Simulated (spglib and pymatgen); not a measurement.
The cell below is in an arbitrary setting: basis, origin, orientation and order of atoms are not standard.

```
Co3(SnS)2
1.0
    3.45698    -8.32666    -1.90111
    0.74949     5.09532     1.37449
    1.58127     1.24856     4.96947
Co S Sn
3 2 2
Cartesian
  3.20458  -1.14758   3.65424
  4.93307  -5.31091   2.70368
  4.14244  -5.93519   0.21895
  1.47240   0.90065   0.79767
  3.35547  -4.44433   1.54139
  5.30782  -2.76325   3.39093
  2.41395  -1.77186   1.16950
```

Q: Reduce this cell to its standard setting and name the space group.

A: Trigonal, point group -3m, Pearson symbol hR7; the primitive cell holds 7 atoms. Sites, in one of the equivalent choices of origin:

Space group R-3m, hexagonal axes (No. 166); a = b = 5.3624 Å, c = 13.0175 Å, α = β = 90.00°, γ = 120.00°

```json
[
 {"atom": "Co", "site": "9d", "symmetry": ".2/m", "x": "0.5000", "y": "0.5000", "z": "0.5000"},
 {"atom": "Sn", "site": "3b", "symmetry": "-3m", "x": "0.0000", "y": "0.0000", "z": "0.5000"},
 {"atom": "Sn", "site": "3a", "symmetry": "-3m", "x": "0.0000", "y": "0.0000", "z": "0.0000"},
 {"atom": "S", "site": "6c", "symmetry": "3m", "x": "0.0000", "y": "0.0000", "z": "0.2805"}
]
```

The structure is the DFT-relaxed one (GGA, GGA+U or r2SCAN) of Materials Project entry mp-19807. (spglib and pymatgen; tolerance 0.01 Å.)
